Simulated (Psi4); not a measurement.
A dimer, F2 ··· Br- (SMILES FF and [Br-]) (charge -1); the first 2 atoms form monomer A.

```
3

F      0.6982     0.0000     0.0000
F     -0.6982     0.0000     0.0000
Br     3.0025     2.1826    -3.7828
```

What interaction energy does SAPT0/jun-cc-pVDZ, frozen core (Psi4) give, and which attractive term is the largest?

Total -0.19 kcal/mol: electrostatics 0.01, exchange 0.06, induction -0.20, dispersion -0.05. The most attractive term is induction.
